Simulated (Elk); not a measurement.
# Electronic structure of magnetic EuNbTe3

Aim: the bands and densities of states of EuNbTe3 in the lowest state of several starts.

Main program and level: Elk 11.2.3 (patched build); PBE; all-electron APW+lo, Dirac cores, scalar-relativistic bands.

**1. The starting structure**

It takes space group Pm-3m (No. 221, cubic). Conventional cell: a = 4.454 Å, b = 4.454 Å, c = 4.454 Å, α = 90.00°, β = 90.00°, γ = 90.00°. Nearest to Eu lie 12 Te at 3.15 Å. Nb has 6 Te at 2.23 Å nearest. Nearest to Te lie 2 Nb at 2.23 Å and 4 Eu at 3.15 Å and 8 Te at 3.15 Å. invented: EuNbO3 (Pm-3m) with Te for O. Farther neighbours and most contacts between anions are not listed.

The cell is a made-up one and need not be a known phase.

The Nb–Te (2.23 Å) distance is far shorter than such contacts usually are: the cell is unrelaxed and compressed, and its state need not be the compound's.

**2. The magnetic state**

Bands and densities of states are read from a converged potential, so the magnetic state comes first.

This is the lowest of the starts that converged (ferro +).

Moments are seeded by fields in the spheres (the last three columns under atoms), set against the wanted direction and reduced each loop.

elk.in reads:

```
tasks
  0
  33
  73

xctype
  20

rgkmax
  7.0

nempty
  14

swidth
  0.003

reducebf
  0.6

epsengy
  1e-05

maxscl
  100

lmaxi
  2

spinpol
  .true.

sppath
  './'

avec
  8.41595765698 0.00000000000 0.00000000000
  0.00000000000 8.41595765698 0.00000000000
  0.00000000000 0.00000000000 8.41595765698

atoms
  3
  'Eu.in'
  1
  0.5000000000 0.5000000000 0.5000000000   0.000000 0.000000 -0.375000
  'Nb.in'
  1
  0.0000000000 0.0000000000 0.0000000000   0.000000 0.000000 0.000000
  'Te.in'
  3
  0.5000000000 0.0000000000 0.0000000000   0.000000 0.000000 0.000000
  0.0000000000 0.5000000000 0.0000000000   0.000000 0.000000 0.000000
  0.0000000000 0.0000000000 0.5000000000   0.000000 0.000000 0.000000

ngridk
  4 4 4

plot3d
  0 0 0
  1 0 0
  0 1 0
  0 0 1
  23 23 23
```

The run is started by

```
> OMP_NUM_THREADS=4 elk
```

Numbers of over 12 decimals in the logs are rounded to 6 here.

What it wrote:

```text
Warning(linengy): could not find 1 linearisation energies in s.c. loop 1
Warning(linengy): could not find 1 linearisation energies in s.c. loop 2
Warning(linengy): could not find 1 linearisation energies in s.c. loop 3
Warning(linengy): could not find 1 linearisation energies in s.c. loop 4
Warning(linengy): could not find 1 linearisation energies in s.c. loop 5
Warning(linengy): could not find 1 linearisation energies in s.c. loop 6
Warning(linengy): could not find 1 linearisation energies in s.c. loop 7
Warning(linengy): could not find 1 linearisation energies in s.c. loop 8
Warning(linengy): could not find 1 linearisation energies in s.c. loop 9
Warning(linengy): could not find 1 linearisation energies in s.c. loop 10
Warning(linengy): could not find 1 linearisation energies in s.c. loop 11
Warning(linengy): could not find 1 linearisation energies in s.c. loop 12
Warning(linengy): could not find 1 linearisation energies in s.c. loop 13
Warning(linengy): could not find 1 linearisation energies in s.c. loop 14
Warning(linengy): could not find 1 linearisation energies in s.c. loop 15
Warning(linengy): could not find 1 linearisation energies in s.c. loop 16
Warning(linengy): could not find 1 linearisation energies in s.c. loop 17
Warning(linengy): could not find 1 linearisation energies in s.c. loop 18
Warning(linengy): could not find 1 linearisation energies in s.c. loop 19
Warning(linengy): could not find 1 linearisation energies in s.c. loop 20
Warning(linengy): could not find 1 linearisation energies in s.c. loop 21
Warning(linengy): could not find 1 linearisation energies in s.c. loop 22
Warning(linengy): could not find 1 linearisation energies in s.c. loop 23
Warning(linengy): could not find 1 linearisation energies in s.c. loop 24
Warning(linengy): could not find 1 linearisation energies in s.c. loop 25
Warning(linengy): could not find 1 linearisation energies in s.c. loop 26
Warning(linengy): could not find 1 linearisation energies in s.c. loop 27
Warning(linengy): could not find 1 linearisation energies in s.c. loop 28
Warning(gndstate): core states of species 3 leak from the muffin-tin :   0.7490165752E-02

--- INFO.OUT ---
┌─────────────────────────┐
│ Elk code version 11.2.3 │
└─────────────────────────┘

All units are atomic (Hartree, Bohr, etc.)

┌─────────────────────────────────────────────────┐
│ Ground-state run starting from atomic densities │
└─────────────────────────────────────────────────┘

Lattice vectors :
   8.415957657       0.000000000       0.000000000
   0.000000000       8.415957657       0.000000000
   0.000000000       0.000000000       8.415957657

Species : 1 (Eu)
 parameters loaded from : Eu.in
 name : europium
 nuclear charge    :   -63.00000000
 electronic charge :    63.00000000
 atomic mass :    277013.4259
 muffin-tin radius :    2.800000000
 number of radial points in muffin-tin :   1393
 inner part over the whole radius :   0.9899008687E-02
 number on inner part of muffin-tin    :    997
 approximate nuclear radius :   0.9548609764E-04
 number of mesh points to nuclear radius :    510
 atomic positions (lattice), magnetic fields (Cartesian) :
  1 :   0.00000000  0.00000000  0.00000000    0.00000000  0.00000000 -0.37500000

Species : 2 (Nb)
 parameters loaded from : Nb.in
 name : niobium
 nuclear charge    :   -41.00000000
 electronic charge :    41.00000000
 atomic mass :    169357.9704
 muffin-tin radius :    2.078989414
 number of radial points in muffin-tin :   1193
 inner part over the whole radius :   0.9920638989E-02
 number on inner part of muffin-tin    :    843
 approximate nuclear radius :   0.8268951942E-04
 number of mesh points to nuclear radius :    424
 atomic positions (lattice), magnetic fields (Cartesian) :
  1 :   0.50000000  0.50000000  0.50000000    0.00000000  0.00000000  0.00000000

Species : 3 (Te)
 parameters loaded from : Te.in
 name : tellurium
 nuclear charge    :   -52.00000000
 electronic charge :    52.00000000
 atomic mass :    232600.5708
 muffin-tin radius :    2.078989414
 number of radial points in muffin-tin :   1193
 inner part over the whole radius :   0.9969834487E-02
 number on inner part of muffin-tin    :    846
 approximate nuclear radius :   0.8944870508E-04
 number of mesh points to nuclear radius :    436
 atomic positions (lattice), magnetic fields (Cartesian) :
  1 :   0.00000000  0.50000000  0.50000000    0.00000000  0.00000000  0.00000000
  2 :   0.50000000  0.00000000  0.50000000    0.00000000  0.00000000  0.00000000
  3 :   0.50000000  0.50000000  0.00000000    0.00000000  0.00000000  0.00000000

Total number of atoms per unit cell :    5
Total muffin-tin volume :    242.5108764
 ratio of muffin-tin to unit cell volume :   0.4068371431

Spin treatment :
 spin-polarised
 global magnetic field (Cartesian) :    0.000000000       0.000000000       0.000000000
 collinear magnetisation in z-direction

Number of Bravais lattice symmetries :   48
Number of crystal symmetries         :   48
Crystal has inversion symmetry
Real symmetric eigensolver will be used

k-point grid :      4     4     4
k-point offset :    0.000000000       0.000000000       0.000000000
k-point set is reduced with full crystal symmetry group
Total number of k-points :       10

Muffin-tin radius times maximum |G+k| :    7.000000000
 using average radius
Maximum |G+k| for APW functions       :    3.148626603
Maximum (1/2)|G+k|²                   :    4.956924744
Maximum |G| for potential and density :    12.00000000
Constant for pseudocharge density :    8
 order of it for each species :   15  15  15
 order of it for pair densities of each species (exact exchange by exxq0 0: 15) :   15   8   8
Radial integration step length :    1

G-vector grid sizes :     35    35    35
Number of G-vectors :    17365

Maximum angular momentum used for
 APW functions            :    8
 outer part of muffin-tin :    6
 inner part of muffin-tin :    2

Number of empty states         :     70
Total number of valence states :    220
Total number of core states    :    182

Third-order local-orbitals added for an l without core states : T
Total number of local-orbitals :     97

Exchange-correlation functional :     20     0     0
 Perdew-Burke-Ernzerhof, Phys. Rev. Lett. 77, 3865 (1996)
 gradient requirement :    1
 generalised gradient approximation (GGA)

Smearing type :    3
 Fermi-Dirac
Smearing width :   0.3000000000E-02
Effective electronic temperature (K) :    947.3250744

Mixing type :    3
 Broyden mixing, J. Phys. A: Math. Gen. 17, L317 (1984)

Kohn-Sham potential initialised from atomic data

┌──────────────────────────────┐
│ Self-consistent loop started │
└──────────────────────────────┘

┌─────────────────┐
│ Loop number : 1 │
└─────────────────┘

Energies :
 Fermi                       :     0.473380
 sum of occupied eigenvalues :     -21287.702557418
 electron kinetic            :      37248.215886656
 core electron kinetic       :      36548.650602245
 Coulomb                     :     -71418.471830060
 Coulomb potential           :     -57503.241499045
 nuclear-nuclear             :     -3880.5879440705
 electron-nuclear            :     -77661.809611402
 Hartree                     :      10123.925725413
 Madelung                    :     -42666.851080538
 xc potential                :     -1032.5442719899
 xc effective B-field        :    -0.44827287030880E-01
 external B-field            :      0.000000
 exchange                    :     -872.88033282232
 correlation                 :     -14.375075535164
 electron entropic           :    -0.91258631238946E-02
 total energy                :     -35057.520477625
 (external B-field energy excluded from total)

Density of states at Fermi energy :    317.3063212
 (states/Hartree/unit cell)

Estimated indirect band gap :   0.1302759525E-02
 from k-point 1 to k-point 10
Estimated direct band gap   :   0.2666919790E-02
 at k-point 8

Charges :
 core                        :    182.0000000
 valence                     :    78.00000000
 interstitial                :    16.17867392
 muffin-tins (core leakage)
  species : 1 (Eu)
   atom 1                    :    56.82009709     (  0.1998009467E-04)
  species : 2 (Nb)
   atom 1                    :    40.48026049     (  0.5405645530E-04)
  species : 3 (Te)
   atom 1                    :    48.84032283     (  0.7723180691E-02)
   atom 2                    :    48.84032283     (  0.7723180691E-02)
   atom 3                    :    48.84032283     (  0.7723180691E-02)
 total in muffin-tins        :    243.8213261
 total calculated charge     :    259.9762132
 total charge                :    260.0000000
 error                       :   0.2378679419E-01

Moments :
 interstitial                :   0.1090954593
 muffin-tins
  species : 1 (Eu)
   atom 1                    :    1.882527851
  species : 2 (Nb)
   atom 1                    :  -0.2699588909E-01
  species : 3 (Te)
   atom 1                    :  -0.2562624151E-01
   atom 2                    :  -0.2562624151E-01
   atom 3                    :  -0.2562624151E-01
 total in muffin-tins        :    1.778653237
 total moment                :    1.887748696

[... earlier loops left out ...]

┌──────────────────┐
│ Loop number : 28 │
└──────────────────┘

Energies :
 Fermi                       :     0.582211
 sum of occupied eigenvalues :     -21250.736327387
 electron kinetic            :      37325.106573417
 core electron kinetic       :      36546.131234671
 Coulomb                     :     -71495.456763626
 Coulomb potential           :     -57410.346875666
 nuclear-nuclear             :     -3880.5879440705
 electron-nuclear            :     -77908.914362301
 Hartree                     :      10294.045542746
 Madelung                    :     -42790.283325793
 xc potential                :     -1164.9085368506
 xc effective B-field        :    -0.587488
 external B-field            :      0.000000
 exchange                    :     -878.28166697144
 correlation                 :     -14.382739886939
 electron entropic           :    -0.30603864613976E-02
 total energy                :     -35063.017657453
 (external B-field energy excluded from total)

Density of states at Fermi energy :    103.3045873
 (states/Hartree/unit cell)

Estimated indirect band gap :   0.3984217117E-02
 from k-point 7 to k-point 7
Estimated direct band gap   :   0.3984217117E-02
 at k-point 7

Charges :
 core                        :    182.0000000
 valence                     :    78.00000000
 interstitial                :    14.14255754
 muffin-tins (core leakage)
  species : 1 (Eu)
   atom 1                    :    61.45218990     (  0.1863226414E-04)
  species : 2 (Nb)
   atom 1                    :    38.73919441     (  0.5343347813E-04)
  species : 3 (Te)
   atom 1                    :    48.55535272     (  0.7490165752E-02)
   atom 2                    :    48.55535272     (  0.7490165752E-02)
   atom 3                    :    48.55535272     (  0.7490165752E-02)
 total in muffin-tins        :    245.8574425
 total calculated charge     :    259.9768477
 total charge                :    260.0000000
 error                       :   0.2315225104E-01

Moments :
 interstitial                :   0.1811984725
 muffin-tins
  species : 1 (Eu)
   atom 1                    :    6.796666018
  species : 2 (Nb)
   atom 1                    :   0.4445161825E-01
  species : 3 (Te)
   atom 1                    :  -0.3334878822E-02
   atom 2                    :  -0.3334878822E-02
   atom 3                    :  -0.3334878822E-02
 total in muffin-tins        :    6.831113000
 total moment                :    7.012311472

┌──────────────────────────────┐
│ Self-consistent loop stopped │
└──────────────────────────────┘

Warning : core states of species 3 leak from the muffin-tin :   0.7490165752E-02

Wrote STATE.OUT
```

Run time: 2.6 min. Hardware: 4 threads of Arm Neoverse V1, shared host; peak memory 0.54 GiB.

Spin moment in the muffin-tin sphere by atom:

```tsv
atom	spin moment in the muffin-tin sphere (μB)
Eu1	6.80
Nb2	0.04
Te3	0.00
Te4	0.00
Te5	0.00
```

This step gave:

```yaml
density_of_states_at_the_fermi_level: 3.796 states/eV/cell
moment_between_the_spheres: 0.1812 μB
magnetization: 7.012 μB
final_state: ferromagnetic
```

**3. Levels along a path and on the mesh**

The potential is kept. Point names follow a standard table for this cell's lattice and can differ from other conventions. The density of states is interpolated from the levels on the mesh (so its value at the Fermi level can differ from the smeared one of the ground-state run), and the bands are solved anew along a path of special points.

Edit elk.in of step 2 so:

```diff
@@ -1,5 +1,5 @@
 tasks
-  0
-  33
-  73
+  10
+  20
+  15
 
@@ -44,3 +44,3 @@
   1
-  0.5000000000 0.5000000000 0.5000000000   0.000000 0.000000 -0.375000
+  0.5000000000 0.5000000000 0.5000000000   0.000000 0.000000 -0.000375
   'Nb.in'
@@ -57,7 +57,14 @@
 
-plot3d
-  0 0 0
-  1 0 0
-  0 1 0
-  0 0 1
-  23 23 23
+wplot
+  300 60 1
+  -0.35000 0.25000
+
+plot1d
+  7 84
+  0.00000000 0.00000000 0.00000000
+  0.00000000 0.50000000 0.00000000
+  0.50000000 0.50000000 0.00000000
+  0.00000000 0.00000000 0.00000000
+  0.50000000 0.50000000 0.50000000
+  0.00000000 0.50000000 0.00000000
+  0.50000000 0.50000000 0.50000000
```

The run is started by

```
> OMP_NUM_THREADS=4 elk
```

What it wrote:

```text
┌─────────────────────────────────┐
│ Elk code version 11.2.3 started │
└─────────────────────────────────┘

Info(readinput): the functional depends on the density's gradient
 muffin-tin radial points multiplied by    2.00000
 (not where nrmtscf is given)

┌───────────────────┐
│ Current task : 10 │
└───────────────────┘
Info(checkmt): changed muffin-tin radius of species 2 (Nb) from   2.6000 to   2.0790
Info(checkmt): changed muffin-tin radius of species 3 (Te) from   2.6000 to   2.0790

Info(findsymcrys): atomic basis shift (lattice) :
  0.5000000000      0.5000000000      0.5000000000
See GEOMETRY.OUT for new atomic positions

Info(writedos):
 Total density of states written to TDOS.OUT

 Partial density of states written to PDOS_Sss_Aaaaa.OUT
 for all species and atoms

 Spin-quantisation axis :    0.000000000       0.000000000       1.000000000

 Eigenvalues of a random matrix symmetrised with the site
 symmetries in the Yₗₘ basis written to ELMIREP.OUT for all
 species and atoms. Degenerate eigenvalues correspond to
 irreducible representations of each site symmetry group

 Interstitial density of states written to IDOS.OUT

 Fermi energy is at zero in plots

 DOS units are states/Hartree/unit cell

┌───────────────────┐
│ Current task : 20 │
└───────────────────┘

Info(bandstr):
 Band structure plot written to BAND.OUT

 Fermi energy is at zero in plot

 Vertex location lines written to BANDLINES.OUT

┌───────────────────┐
│ Current task : 15 │
└───────────────────┘

Warning(linengy): could not find 1 linearisation energies in s.c. loop 1

Info(writelsj):
 muffin-tin L, S and J expectation values written to LSJ.OUT

┌──────────────────┐
│ Elk code stopped │
└──────────────────┘
```

It took 55 s on 4 threads; peak memory 0.85 GiB; 3.2 min of CPU time.

Electronic bands along the path, in eV, zero at the Fermi level; # counts the bands kept:

```tsv
point	up #16	up #17	up #18	up #19	down #9	down #10	down #11	down #12
Γ	-0.37	-0.37	-0.37	1.48	-2.84	-0.49	-0.49	1.63
0.55 of the way	-0.13	-0.13	0.49	1.12	-0.60	-0.60	0.76	1.56
X	0.11	0.11	0.61	2.18	0.16	0.16	1.28	1.91
0.45 of the way	-0.66	0.54	0.68	0.80	-2.20	0.67	0.82	1.18
M	-0.39	0.03	0.95	0.95	-0.09	0.33	1.22	1.22
halfway	-0.54	-0.45	0.28	0.93	-1.36	-0.47	0.13	1.20
Γ	-0.37	-0.37	-0.37	1.48	-2.84	-0.49	-0.49	1.63
halfway	-0.15	-0.15	-0.10	-0.08	-1.40	-0.25	-0.25	0.03
R	0.96	0.96	1.64	1.64	0.97	0.97	0.99	0.99
halfway	-0.46	0.12	0.41	1.57	-1.51	0.11	0.61	1.32
X	0.11	0.11	0.61	2.18	0.16	0.16	1.28	1.91
0.47 of the way	-0.49	0.03	0.43	1.61	-1.55	0.02	0.64	1.37
R	0.96	0.96	1.64	1.64	0.97	0.97	0.99	0.99
```

The density of states has structure finer than the step of the table below, so its rows give means over 0.5 eV, whole bins alone (the curve runs from -9.52 to 6.75 eV). Peaks (eV: height): up -6.31: 2.48, -0.82: 18.7; down 1.14: 2.74, 3.86: 14.2, 3.97: 11.4, 6.37: 3.22; Eu1 f up -0.82: 17.6; Eu1 f down 3.86: 12.0; Nb2 d up -5.77: 0.368, -0.33: 0.331, 0.27: 0.712, 0.98: 0.401.

The density of states by energy, zero at the Fermi level; means over each step; 7 of 8 lines; values in states/eV/cell:

```tsv
energy (eV)	up	down	Eu1 f up	Eu1 f down	Nb2 d up	Nb2 d down	Te3 p up
-9.0	0.0863	0.0359	7.9e-5	0	0.00775	0.00326	0.00598
-8.5	0.675	0.520	0.00130	8.0e-4	0.0618	0.0462	0.0473
-8.0	1.05	0.928	0.00270	0.00188	0.104	0.0899	0.0741
-7.5	1.43	1.47	0.00311	0.00201	0.180	0.185	0.111
-7.0	1.58	1.55	0.00474	0.00280	0.220	0.221	0.125
-6.5	2.20	2.08	0.00887	0.00480	0.305	0.303	0.177
-6.0	1.83	1.94	0.00553	0.00396	0.305	0.304	0.153
-5.5	1.00	1.28	0.00576	0.00348	0.167	0.214	0.0729
-5.0	0.472	0.433	0.00534	0.00220	0.0689	0.0700	0.0353
-4.5	0.844	0.730	0.0197	0.00471	0.0600	0.0712	0.0664
-4.0	0.734	0.749	0.0309	0.00587	0.0340	0.0729	0.0569
-3.5	0.262	0.372	0.0117	0.00286	0.0287	0.0530	0.0162
-3.0	1.01	0.711	0.0530	0.0108	0.182	0.102	0.0505
-2.5	1.84	1.70	0.121	0.0191	0.213	0.196	0.135
-2.0	1.51	0.998	0.276	0.0132	0.0961	0.0853	0.107
-1.5	1.34	1.43	0.501	0.0255	0.0800	0.120	0.0774
-1.0	8.61	0.745	7.68	0.0122	0.175	0.0963	0.0308
-0.5	5.31	0.687	4.21	0.0101	0.183	0.147	0.0695
0.0	2.04	1.31	0.470	0.0207	0.367	0.325	0.0682
0.5	2.23	1.95	0.176	0.0308	0.454	0.474	0.0841
1.0	1.69	1.93	0.139	0.0547	0.319	0.515	0.0676
1.5	1.49	0.765	0.0479	0.0308	0.209	0.129	0.0488
2.0	1.33	1.91	0.0342	0.132	0.155	0.155	0.0487
2.5	1.79	1.14	0.0296	0.189	0.172	0.102	0.0507
3.0	1.65	2.06	0.0175	0.602	0.131	0.186	0.0227
3.5	0.957	5.19	0.0127	3.51	0.0820	0.145	0.0168
4.0	1.33	8.63	0.0186	6.98	0.108	0.120	0.0389
4.5	2.03	1.81	0.0247	0.951	0.199	0.0810	0.0601
5.0	1.05	2.23	0.00880	0.548	0.0966	0.155	0.0340
5.5	1.35	1.82	0.0197	0.195	0.100	0.0945	0.0422
6.0	1.30	1.56	0.0159	0.101	0.207	0.105	0.0262
```

**4. Results**

```yaml
state: ferromagnetic
largest_moment: 6.80 μB
```

In words: Right at the Fermi level (the table gives means over its steps) the density of states is 1.5 states/eV a cell for spin up and 1.2 for spin down. Within the window shown, the centres of the Eu1 f states of the two spins lie 4.5 eV apart, a rough measure of the splitting of the spins. The state is the lowest of the starts that converged; no opposed start was among them. These are Kohn–Sham levels without spin–orbit coupling. The f shell is half filled, so the spin-only picture is fair. Without a U the functional spreads the 4f electrons too much, so the state and its energies are unreliable. With a GGA and lmaxo under 10 this build's totals carry angular errors that reach some ten meV an atom in oxides, so smaller differences are in doubt. A linearisation energy was not found in some loops, which can move the energies.

[Logs and program files are shortened in this print: banners, set-up blocks, solver, clock and traceback lines can be left out without a mark of their own.]

[Logs are printed without paths, hosts, clocks, repeated set-up lines and the standing remarks that a program may print on its own settings, such as how far it seeks lower states.]

[Hosts, paths, dates, database ids (printed as entryN), source tags and the programs' standing remarks are cut or masked in the printed files.]

[Where a cell is said to come from a database of computed structures, the database is the Materials Project.]
